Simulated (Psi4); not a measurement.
HNa, triplet, at the geometry of the source list (a higher spin typed on purpose: for a closed-shell molecule this is an excited state), with bond 2-1 at 1.6 times its length; CAM-B3LYP/def2-SVP run with Psi4.

The Psi4 input:
```
memory 2 GB

molecule mol {
0 3
  Na    0.434500    0.131800   -0.635400
  H    -0.955900   -0.289960    1.397880
}

set basis def2-svp
set reference uks
set dft_pruning_scheme robust

energy('cam-b3lyp')
print_variables()
```

What the program printed (banner, timings and long lists left out):

```
   => Loading Basis Set <=

    Name: DEF2-SVP
    Role: ORBITAL
    Keyword: BASIS

         ---------------------------------------------------------
                                   SCF
               by Justin Turney, Rob Parrish, Andy Simmonett
                          and Daniel G. A. Smith
                              UKS Reference
         ---------------------------------------------------------

  ==> Geometry <==

    Molecular point group: c2v
    Full point group: C_inf_v

    Geometry (in Angstrom), charge = 0, multiplicity = 3:

       Center              X                  Y                   Z               Mass
    ------------   -----------------  -----------------  -----------------  -----------------
         NA          -0.000000000000     0.000000000000    -0.104952992033    22.989769282000
         H            0.000000000000     0.000000000000     2.394111075973     1.007825032230

  Running in c2v symmetry.

  Rotational constants: A = ************  B =      2.79569  C =      2.79569 [cm^-1]
  Rotational constants: A = ************  B =  83812.80434  C =  83812.80434 [MHz]
  Nuclear repulsion =    2.329251735436268

  Charge       = 0
  Multiplicity = 3
  Electrons    = 12
  Nalpha       = 7
  Nbeta        = 5

  ==> Algorithm <==

  SCF Algorithm Type is DF.
  DIIS enabled.
  MOM disabled.
  Fractional occupation disabled.
  Guess Type is SAD.
  Energy threshold   = 1.00e-06
  Density threshold  = 1.00e-06
  Integral threshold = 1.00e-12

  ==> Primary Basis <==

  Basis Set: DEF2-SVP
    Blend: DEF2-SVP
    Number of shells: 10
    Number of basis functions: 20
    Number of Cartesian functions: 21
    Spherical Harmonics?: true
    Max angular momentum: 2

  ==> DFT Potential <==

   => LibXC <=

    Version 7.1.2
    S. Lehtola, C. Steigemann, M. J. T. Oliveira, and M. A. L. Marques,  SoftwareX 7, 1–5 (2018) (10.1016/j.softx.2017.11.002)

   => Composite Functional: CAM-B3LYP <=

    CAM-B3LYP Hyb-GGA Exchange-Correlation Functional

    T. Yanai, D. P. Tew, and N. C. Handy,  Chem. Phys. Lett. 393, 51 (2004) (10.1016/j.cplett.2004.06.011)

    Deriv               =              1
    GGA                 =           TRUE
    Meta                =          FALSE

    Exchange Hybrid     =           TRUE
    MP2 Hybrid          =          FALSE

   => Exchange Functionals <=

    0.3500         Becke 88 [omega = 0.3300]
    0.4600   Short-range recipe for B88 functional - erf [omega = 0.3300]

   => Exact (HF) Exchange <=

[...]
   @S^2 Expected:                2.000000000E+00
   @S^2 Observed:                2.000005677E+00
   @S   Expected:                1.000000000E+00
   @S   Observed:                1.000000000E+00

    Orbital Energies [Eh]
    ---------------------

    Alpha Occupied:

[...]
       5A1    -0.147175

    Alpha Virtual:

[...]
      11A1     1.532284

    Beta Occupied:

[...]
    Beta Virtual:

[...]
    Final Occupation by Irrep:
             A1    A2    B1    B2
    DOCC [     3,    0,    1,    1 ]
    SOCC [     2,    0,    0,    0 ]
    NA   [     5,    0,    1,    1 ]
    NB   [     3,    0,    1,    1 ]

  @DF-UKS Final Energy:  -162.69266204487087

   => Energetics <=

    Nuclear Repulsion Energy =              2.3292517354362676
    One-Electron Energy =                -232.8690128994654742
    Two-Electron Energy =                  78.9040840026665080
    DFT Exchange-Correlation Energy =     -11.0569848835081750
    Empirical Dispersion Energy =           0.0000000000000000
    VV10 Nonlocal Energy =                  0.0000000000000000
    Total Energy =                       -162.6926620448708718

  UHF NO Occupations:
  HONO-2 :    1 B1 1.9999990
  HONO-1 :    4 A1 1.0000000
  HONO-0 :    5 A1 1.0000000
  LUNO+0 :    2 B1 0.0000010
  LUNO+1 :    2 B2 0.0000010
  LUNO+2 :    6 A1 0.0000006
  LUNO+3 :    7 A1 0.0000002

Computation Completed

Properties will be evaluated at   0.000000,   0.000000,   0.000000 [a0]

Properties computed using the SCF density matrix

 Multipole Moments:

 ------------------------------------------------------------------------------------
     Multipole            Electronic (a.u.)      Nuclear  (a.u.)        Total (a.u.)
 ------------------------------------------------------------------------------------

 L = 1.  Multiply by 2.5417464519 to convert [e a0] to [Debye]
 Dipole X            :          0.0000000            0.0000000            0.0000000
 Dipole Y            :          0.0000000           -0.0000000           -0.0000000
 Dipole Z            :         -1.4337871            2.3425577            0.9087706
 Magnitude           :                                                    0.9087706

 ------------------------------------------------------------------------------------

  Variable Map:
  ----------------------------------------------------------------------------
[...]
  Array Variable Map:
  ----------------------------------------------------------------------------
[...]
[...]
```
